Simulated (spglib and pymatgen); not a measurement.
```yaml
crystal:
  lattice:
    - [-2.16692, 3.10279, 10.93485]
    - [2.16692, -3.10279, 10.93485]
    - [2.16692, 3.10279, -10.93485]
  atoms:
    - { symbol: K, position: [0.59820, 0.59820, 0.00000] }
    - { symbol: K, position: [0.40180, 0.40180, 0.00000] }
    - { symbol: K, position: [0.19494, 0.19494, 0.00000] }
    - { symbol: K, position: [0.80506, 0.80506, 0.00000] }
    - { symbol: Na, position: [0.00000, 0.00000, 0.00000] }
    - { symbol: Cl, position: [0.29844, 0.79844, 0.50000] }
    - { symbol: Cl, position: [0.70156, 0.20156, 0.50000] }
    - { symbol: Cl, position: [0.91110, 0.41110, 0.50000] }
    - { symbol: Cl, position: [0.08890, 0.58890, 0.50000] }
    - { symbol: Cl, position: [0.50000, 0.00000, 0.50000] }
```

Task: Convert this structure to an XYZ file.

Result: 
```xyz
10
Lattice="-2.1669 3.1028 10.9349 2.1669 -3.1028 10.9349 2.1669 3.1028 -10.9349" Properties=species:S:1:pos:R:3 pbc="T T T"
K      0.0000     0.0000    13.0825
K      0.0000     0.0000     8.7872
K      0.0000     0.0000     4.2633
K      0.0000     0.0000    17.6064
Na     0.0000     0.0000     0.0000
Cl     2.1669     0.0000     6.5268
Cl     0.0000     3.1028     4.4081
Cl     0.0000     3.1028     8.9906
Cl     2.1669     0.0000     1.9442
Cl     0.0000     3.1028     0.0000
```

Coordinates from mp-1223924 of the Materials Project (computed, not measured). Worked out with spglib and pymatgen to 0.01 Å.
